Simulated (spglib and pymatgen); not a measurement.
Ba(InTe$_{2}$)$_{2}$: one structure

Data:

```xyz
7
Lattice="-4.3592 4.3592 3.5892 4.3592 -4.3592 3.5892 4.3592 4.3592 -3.5892" Properties=species:S:1:pos:R:3 pbc="T T T"
Ba     0.0000     0.0000     0.0000
In     0.0000     4.3592     0.0000
In     4.3592     0.0000     0.0000
Te    -1.5377     5.8969     1.7946
Te     2.8214    -1.5377     1.7946
Te     1.5377     2.8214     1.7946
Te     5.8969     1.5377     1.7946
```

Q: Determine the space group and list the independent atoms.

A: Tetragonal, point group 422, Pearson symbol tI14; the primitive cell holds 7 atoms. Sites, in one of the equivalent choices of origin:

Space group I422 (No. 97); a = b = 8.7183 Å, c = 7.1784 Å, α = β = γ = 90.00°

```tsv
atom	site	symmetry	x	y	z
Ba	2a	422	0.0000	0.0000	0.0000
In	4c	222.	0.0000	0.5000	0.0000
Te	8j	..2	0.1764	0.3236	0.2500
```

The structure is the DFT-relaxed one (GGA, GGA+U or r2SCAN) of Materials Project entry mp-33985. (spglib and pymatgen; tolerance 0.01 Å.)
